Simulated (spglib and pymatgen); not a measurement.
# Tm6GaCo2: one structure

An unreduced description of a crystal follows.

```cif
data_Co4Ga2Tm12
_chemical_formula_sum 'Co4 Ga2 Tm12'
_space_group_name_H-M_alt 'P 1'
_space_group_IT_number 1
_cell_length_a 13.20414
_cell_length_b 13.41417
_cell_length_c 8.09431
_cell_angle_alpha 88.814
_cell_angle_beta 35.349
_cell_angle_gamma 58.624
loop_
_space_group_symop_operation_xyz
  'x, y, z'
loop_
_atom_site_label
_atom_site_type_symbol
_atom_site_fract_x
_atom_site_fract_y
_atom_site_fract_z
_atom_site_occupancy
Co1 Co 0.59430 0.33911 0.87096 1
Co2 Co 0.04774 0.72441 0.96408 1
Co3 Co 0.37026 0.72441 0.31904 1
Co4 Co 0.82370 0.10971 0.41216 1
Ga1 Ga 0.20900 0.22441 0.64156 1
Ga2 Ga 0.70900 0.72441 0.64156 1
Tm1 Tm 0.74903 0.48641 0.56150 1
Tm2 Tm 0.75839 0.36319 0.91912 1
Tm3 Tm 0.41229 0.70929 0.61132 1
Tm4 Tm 0.66897 0.96241 0.72162 1
Tm5 Tm 0.32794 0.00538 0.84174 1
Tm6 Tm 0.65961 0.08563 0.36400 1
Tm7 Tm 0.14497 0.48641 0.76962 1
Tm8 Tm 0.45182 0.44344 0.71786 1
Tm9 Tm 0.00571 0.73953 0.67180 1
Tm10 Tm 0.96618 0.00538 0.56526 1
Tm11 Tm 0.27303 0.96241 0.51350 1
Tm12 Tm 0.09006 0.44344 0.44138 1
```

Task: Reduce this cell to its standard setting and name the space group.

Result: Orthorhombic, point group mmm, Pearson symbol oI36; the primitive cell holds 18 atoms. Sites, in one of the equivalent choices of origin:

Space group Immm (No. 71); a = 9.0626 Å, b = 9.3660 Å, c = 9.6030 Å, α = β = γ = 90.00°

```json
[
 {"atom": "Tm", "site": "8l", "symmetry": "m..", "x": "0.0000", "y": "0.3020", "z": "0.2380"},
 {"atom": "Tm", "site": "8n", "symmetry": "..m", "x": "0.2810", "y": "0.3191", "z": "0.0000"},
 {"atom": "Tm", "site": "8m", "symmetry": ".m.", "x": "0.1882", "y": "0.0000", "z": "0.1730"},
 {"atom": "Ga", "site": "2d", "symmetry": "mmm", "x": "0.0000", "y": "0.5000", "z": "0.0000"},
 {"atom": "Ga", "site": "2b", "symmetry": "mmm", "x": "0.5000", "y": "0.0000", "z": "0.0000"},
 {"atom": "Co", "site": "4i", "symmetry": "mm2", "x": "0.0000", "y": "0.0000", "z": "0.3853"},
 {"atom": "Co", "site": "4g", "symmetry": "m2m", "x": "0.0000", "y": "0.1613", "z": "0.0000"}
]
```

Structure: Materials Project mp-971844, relaxed with DFT. Worked out with spglib and pymatgen to 0.01 Å.
